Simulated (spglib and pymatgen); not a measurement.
**Gd$_{3}$In: one structure**

Space group Pm-3m (No. 221); a = b = c = 4.8902 Å, α = β = γ = 90.00°

| atom | site | symmetry | x | y | z |
|---|---|---|---|---|---|
| Gd | 3c | 4/mm.m | 0.0000 | 0.5000 | 0.5000 |
| In | 1a | m-3m | 0.0000 | 0.0000 | 0.0000 |

Problem. Which reflections appear in the electron diffraction pattern down [011]?

Solution. one of each Friedel pair, out to 0.89 1/Å (kinematic intensities, thin crystal, no double diffraction; above 0.5 % of the strongest):

| hkl | g (1/Å) | d (Å) | I (%) |
|---|---|---|---|
| 100 | 0.204 | 4.890 | 0.8 |
| 1 1 -1 | 0.354 | 2.823 | 100 |
| 1 -1 1 | 0.354 | 2.823 | 100 |
| 200 | 0.409 | 2.445 | 80 |
| 0 2 -2 | 0.578 | 1.729 | 44 |
| 3 1 -1 | 0.678 | 1.474 | 32 |
| 3 -1 1 | 0.678 | 1.474 | 32 |
| 2 2 -2 | 0.708 | 1.412 | 29 |
| 2 -2 2 | 0.708 | 1.412 | 29 |
| 400 | 0.818 | 1.223 | 22 |
| 1 3 -3 | 0.891 | 1.122 | 18 |
| 1 -3 3 | 0.891 | 1.122 | 18 |

Structure: Materials Project mp-1184479, relaxed with DFT. Analysis: spglib and pymatgen, 0.01 Å.
